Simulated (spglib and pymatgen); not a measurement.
Space group P4₂/mnm (No. 136); a = 7.227 Å, b = 7.227 Å, c = 3.848 Å, α = 90.00°, β = 90.00°, γ = 90.00°

```
atom  site  symmetry       x       y       z
----  ----  --------  ------  ------  ------
Yb      2b      m.mm  0.0000  0.0000  0.5000
Fe      8i       m..  0.0919  0.3586  0.0000
Ge      4g      m.2m  0.2845  0.2845  0.5000
```

Question: Decompose the zone-centre vibrations into irreducible representations and say which are IR or Raman active.

Answer: Point group 4/mmm, 14 atoms in the primitive cell, 42 modes. Γ = 3A1g + 3A2g + 3B1g + 3B2g + 3Eg + A1u + 3A2u + 3B1u + B2u + 8Eu. Acoustic: A2u + Eu. IR active: 2A2u + 7Eu. Raman active: 3A1g + 3B1g + 3B2g + 3Eg. Silent: 3A2g + A1u + 3B1u + B2u. (Labels as in phonopy's character tables, standard setting.)

Structure: Materials Project mp-613612, relaxed with DFT. Analysis: spglib and pymatgen, 0.01 Å.
